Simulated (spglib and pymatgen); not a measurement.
Space group P-1 (No. 2); a = 5.134 Å, b = 6.254 Å, c = 6.284 Å, α = 100.60°, β = 96.44°, γ = 95.15°

| atom | site | symmetry | x | y | z |
|---|---|---|---|---|---|
| Cu | 1b | -1 | 0.0000 | 0.0000 | 0.5000 |
| Cu | 2i | 1 | 0.8569 | 0.3350 | 0.2777 |
| Cu | 2i | 1 | 0.2581 | 0.1236 | 0.0551 |
| As | 2i | 1 | 0.4074 | 0.6631 | 0.2718 |
| O | 2i | 1 | 0.9816 | 0.0565 | 0.2139 |
| O | 2i | 1 | 0.4201 | 0.8138 | 0.0693 |
| O | 2i | 1 | 0.1934 | 0.4347 | 0.1660 |
| O | 2i | 1 | 0.7069 | 0.1897 | 0.5074 |
| O | 2i | 1 | 0.2836 | 0.3913 | 0.6489 |

Problem. List the strongest reflections for Fe Kα radiation (λ = 1.93735 Å).

Solution. Simulated powder pattern, Fe Kα, λ = 1.93735 Å (kinematic, ideal powder, no thermal factors, no anomalous dispersion; the 30 strongest lines at most, above 1 %, up to 2θ = 90°):

```
2θ (°)  d (Å)  I/Imax (%)       hkl
------  -----  ----------  --------
30.35   3.700          30     (110)
30.57   3.675         9.4     (101)
32.43   3.469          36  (1 -1 1)
33.23   3.388          12  (-1 1 1)
37.92   2.981          72  (0 -1 2)
38.98   2.903         100     (111)
40.67   2.788          19  (-1 0 2)
41.14   2.757          53  (1 -2 0)
42.79   2.655          14  (1 1 -2)
44.75   2.544          17     (012)
45.29   2.516          32  (1 2 -1)
46.41   2.459          49  (-2 0 1)
46.96   2.431          15  (-1 1 2)
47.18   2.420          19  (-1 2 1)
47.37   2.411         7.2  (0 -2 2)
51.48   2.230          23  (2 -1 1)
52.51   2.190         7.4  (1 2 -2)
56.82   2.036         8.3     (030)
58.74   1.975         7.5  (2 -2 1)
58.98   1.968         7.4  (1 -3 0)
63.18   1.849          11  (1 -1 3)
64.01   1.828         8.2     (031)
64.61   1.813         7.3     (103)
75.45   1.583          16     (310)
76.76   1.560          14     (032)
77.60   1.546          12  (2 2 -3)
78.21   1.536          17  (1 1 -4)
78.51   1.531         7.0     (004)
79.52   1.515          15  (-3 2 1)
85.29   1.430         7.9     (123)
```

Structure: Materials Project mp-1105463, relaxed with DFT. (spglib and pymatgen; tolerance 0.01 Å.)
